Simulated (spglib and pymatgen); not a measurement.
```cif
data_FeGa8Tb2
_chemical_formula_sum 'Tb2 Ga8 Fe1'
_space_group_name_H-M_alt 'P4/mmm'
_space_group_IT_number 123
_space_group_name_Hall '-P 4 2'
_cell_length_a 4.26671
_cell_length_b 4.26671
_cell_length_c 11.14688
_cell_angle_alpha 90.000
_cell_angle_beta 90.000
_cell_angle_gamma 90.000
loop_
_atom_site_label
_atom_site_type_symbol
_atom_site_symmetry_multiplicity
_atom_site_Wyckoff_symbol
_atom_site_fract_x
_atom_site_fract_y
_atom_site_fract_z
_atom_site_occupancy
Tb1 Tb 2 g 0.00000 0.00000 0.30376 1
Ga1 Ga 4 i 0.00000 0.50000 0.11404 1
Ga2 Ga 2 e 0.00000 0.50000 0.50000 1
Ga3 Ga 2 h 0.50000 0.50000 0.30181 1
Fe1 Fe 1 a 0.00000 0.00000 0.00000 1
```

Q: Describe the stacking of atomic layers parallel to (110) and the surface mesh of an ideal cut.

A: Surface mesh 6.034 Å × 11.147 Å, angle 90.0°, area 67.26 Å². The stacking repeats (up to a lateral shift) every 3.017 Å. Layers (atoms within 0.1 Å grouped), per mesh:

| layer | height (Å) | atoms | gap to next (Å) |
|---|---|---|---|
| 1 | 0.00 | Ga6 | 1.51 |
| 2 | 1.51 | Fe Tb2 Ga2 | 1.51 |

Structure: Materials Project mp-1102177, relaxed with DFT. Analysis: spglib and pymatgen, 0.01 Å.
